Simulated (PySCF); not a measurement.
Gas-phase reaction: 3 TaOCl3 + 3 Cl2 ⇌ 3 TaCl5 + O3

Computed with PySCF (xtb for GFN2) and rigid-rotor harmonic-oscillator thermochemistry at 1 bar. † marks an energy on the PBE0/def2-TZVP geometry and frequencies; other levels use their own. MP2 freezes the core. All species are closed-shell singlets. B3LYP is the form with VWN-RPA correlation. Ta: scalar-relativistic def2 core potential, no spin-orbit coupling. MP2 isn't extrapolated to the basis-set limit. Strong static correlation: O3.

```csv
level,"ΔH°(298 K), kJ"
B3LYP/def2-TZVP†,[?]
GFN2-xTB,-283
MP2/def2-TZVPP†,183
PBE/def2-TZVP†,[?]
PBE0/def2-QZVP†,162
PBE0/def2-TZVP,[?]
```

Q: Fill in the missing entries.

A: 
- B3LYP/def2-TZVP†, ΔH°(298 K), kJ: 213
- PBE/def2-TZVP†, ΔH°(298 K), kJ: 123
- PBE0/def2-TZVP, ΔH°(298 K), kJ: 152
